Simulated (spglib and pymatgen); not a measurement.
**Tb4Ge6Ir7 in Im-3m**

Space group Im-3m (No. 229); a = b = c = 8.3734 Å, α = β = γ = 90.00°

```tsv
atom	site	symmetry	x	y	z
Tb	8c	.-3m	0.2500	0.2500	0.2500
Ge	12e	4m.m	0.0000	0.0000	0.3202
Ir	12d	-4m.2	0.0000	0.2500	0.5000
Ir	2a	m-3m	0.0000	0.0000	0.0000
```

Task: Decompose the zone-centre vibrations into irreducible representations and say which are IR or Raman active.

Result: Point group m-3m, 17 atoms in the primitive cell, 51 modes. Γ = A1g + A2g + 2Eg + 2T1g + 2T2g + A2u + Eu + 7T1u + 3T2u. Acoustic: T1u. IR active: 6T1u. Raman active: A1g + 2Eg + 2T2g. Silent: A2g + 2T1g + A2u + Eu + 3T2u. (Labels as in phonopy's character tables, standard setting.)

Coordinates from mp-1188834 of the Materials Project (computed, not measured). By spglib and pymatgen, symprec 0.01 Å.
